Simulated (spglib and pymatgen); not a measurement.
**Tl6SeI4: one structure**

This cell was written in a non-standard basis with a shifted origin.

```cif
data_I8Se2Tl12
_chemical_formula_sum 'I8 Se2 Tl12'
_space_group_name_H-M_alt 'P 1'
_space_group_IT_number 1
_cell_length_a 9.49784
_cell_length_b 16.73653
_cell_length_c 9.98467
_cell_angle_alpha 126.625
_cell_angle_beta 90.000
_cell_angle_gamma 55.425
loop_
_space_group_symop_operation_xyz
  'x, y, z'
loop_
_atom_site_label
_atom_site_type_symbol
_atom_site_fract_x
_atom_site_fract_y
_atom_site_fract_z
_atom_site_occupancy
I1 I 0.83809 0.78315 0.24331 1
I2 I 0.50295 0.28315 0.74331 1
I3 I 0.16781 0.11829 0.07845 1
I4 I 0.83809 0.78315 0.74331 1
I5 I 0.50295 0.28315 0.24331 1
I6 I 0.16781 0.11829 0.57845 1
I7 I 0.50295 0.61829 0.07845 1
I8 I 0.50295 0.61829 0.57845 1
Se1 Se 0.00295 0.95072 0.66088 1
Se2 Se 0.00295 0.45072 0.66088 1
Tl1 Tl 0.00295 0.45072 0.96059 1
Tl2 Tl 0.59012 0.75933 0.96949 1
Tl3 Tl 0.59012 0.05494 0.76510 1
Tl4 Tl 0.79856 0.25933 0.96949 1
Tl5 Tl 0.79856 0.34650 0.55666 1
Tl6 Tl 0.00295 0.95072 0.96059 1
Tl7 Tl 0.00295 0.95072 0.36117 1
Tl8 Tl 0.20734 0.64211 0.35227 1
Tl9 Tl 0.20734 0.55494 0.76510 1
Tl10 Tl 0.00295 0.45072 0.36117 1
Tl11 Tl 0.41578 0.84650 0.55666 1
Tl12 Tl 0.41578 0.14211 0.35227 1
```

Task: Find the space group, the conventional cell and the occupied Wyckoff positions.

Result: Tetragonal, point group 4/mmm, Pearson symbol tP22; the primitive cell holds 22 atoms. Sites, in one of the equivalent choices of origin:

Space group P4/mnc (No. 128); a = b = 9.498 Å, c = 9.985 Å, α = β = γ = 90.00°

```csv
atom,site,symmetry,x,y,z
Tl,8h,m..,0.3958,0.1914,0.0000
Tl,4e,4..,0.0000,0.0000,0.2003
Se,2b,4/m..,0.0000,0.0000,0.5000
I,8g,..2,0.1676,0.3324,0.2500
```

Coordinates from mp-28517 of the Materials Project (computed, not measured). (spglib and pymatgen; tolerance 0.01 Å.)
